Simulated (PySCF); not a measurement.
Gas-phase reaction: CuBr + HF ⇌ CuF + HBr

Energies from PySCF, thermal terms from the rigid-rotor harmonic-oscillator model, ideal gas at 1 bar. † marks an energy on the PBE0/def2-TZVP geometry and frequencies. MP2 and CCSD(T) freeze the core. All species are closed-shell singlets. Br, Cu: all electrons, no relativistic terms. MP2 isn't extrapolated to the basis-set limit. CCSD(T) isn't extrapolated to the basis-set limit. Warning, large T1 diagnostic: CuBr, CuF (CCSD(T)/def2-TZVPP†).

r2SCAN/def2-TZVP† gives ΔH°(298 K) = 111 kJ.

Problem. What do CCSD(T)/def2-TZVPP†, MP2/def2-TZVPP†, MP2/def2-SVP† give?

Solution. CCSD(T)/def2-TZVPP†: 119 kJ; MP2/def2-TZVPP†: 121 kJ; MP2/def2-SVP†: 125 kJ. For scale, ΔH°(298 K) is 111 kJ at this level, 116 kJ at ωB97M-V/def2-TZVP†, and runs from 3 to 135 kJ over the 20 levels computed.
